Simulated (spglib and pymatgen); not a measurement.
Space group P4/nmm, origin choice 1 (No. 129); a = b = 4.018 Å, c = 6.525 Å, α = β = γ = 90.00°

| atom | site | symmetry | x | y | z |
|---|---|---|---|---|---|
| Tb | 2c | 4mm | 0.0000 | 0.5000 | 0.3129 |
| Co | 2a | -4m2 | 0.0000 | 0.0000 | 0.0000 |
| Si | 2c | 4mm | 0.5000 | 0.0000 | 0.1810 |

Q: Decompose the zone-centre vibrations into irreducible representations and say which are IR or Raman active.

A: Point group 4/mmm, 6 atoms in the primitive cell, 18 modes. Γ = 2A1g + B1g + 3Eg + 3A2u + 3Eu. Acoustic: A2u + Eu. IR active: 2A2u + 2Eu. Raman active: 2A1g + B1g + 3Eg. Silent: none. (Labels as in phonopy's character tables, standard setting.)

Coordinates from mp-21203 of the Materials Project (computed, not measured). By spglib and pymatgen, symprec 0.01 Å.
